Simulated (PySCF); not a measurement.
CH6SSiZn, SMILES C[S][Zn][SiH3].

The structure is a stationary point at ωB97X-D3(BJ)/def2-SVP. The structure was generated by enumeration; whether it is a known compound was not checked. The values are those of a single conformer.

Two levels are set side by side: PBE/def2-TZVP (PySCF) and r2SCAN/def2-TZVP (PySCF). Same geometry, gas phase. Differences are taken from unrounded values.

| quantity | r2SCAN | PBE | PBE minus r2SCAN |
|---|---|---|---|
| orbital gap (eV) | 3.97 | 3.54 | -0.43 |
| highest occupied level (eV) | -5.75 | -5.52 | 0.23 |
| lowest empty level (eV) | -1.78 | -1.98 | -0.20 |
| dipole moment (D) | 1.38 | 1.31 | -0.07 |
| mean polarisability (bohr³) | 92.5 | 95.5 | 3.0 |

Rough cost on one machine, each run with all the roots and properties that it gave: r2SCAN against PBE about 3 times.
